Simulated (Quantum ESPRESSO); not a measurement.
```
CELL_PARAMETERS angstrom
      0.00000     4.79646     4.79646
      4.79646     0.00000     4.79646
      4.79646     4.79646     0.00000
ATOMIC_POSITIONS crystal
  K  0.75000 0.75000 0.75000
  K  0.25000 0.25000 0.25000
  K  0.50000 0.50000 0.50000
  Bi 0.00000 0.00000 0.00000
  F  0.76384 0.23616 0.23616
  F  0.23616 0.76384 0.76384
  F  0.23616 0.76384 0.23616
  F  0.76384 0.23616 0.76384
  F  0.23616 0.23616 0.76384
  F  0.76384 0.76384 0.23616
```
The cell comes from the Materials Project (a computed structure). It is K3BiF6 in Fm-3m; whether this form has been observed was not checked. Stability against distortions was not tested.

A lattice sum over point charges, one formal value an element (K +1, Bi +3, F -1), with no Sternheimer factor, costs far less than a self-consistent run. Taken along the main axis of each site's self-consistent tensor, it gives:

```tsv
site	V along that axis, point charges (a.u.)
F (atoms 5, 6, 7, 8, 9, 10)	0.066
```

Q: How do the values of a PBE PAW density (pw.x of a modified build of Quantum ESPRESSO, JTH datasets) with the all-electron reconstruction of Petrilli and co-workers compare?

A: 
```
site  Vzz, PAW (a.u.)  PAW over point charges
----  ---------------  ----------------------
F               0.354                     5.3
```
  Cores are frozen. Against all-electron runs on small test molecules, this scheme's |Vzz| missed by −6 to +4 % (−29 % in KF) on F.
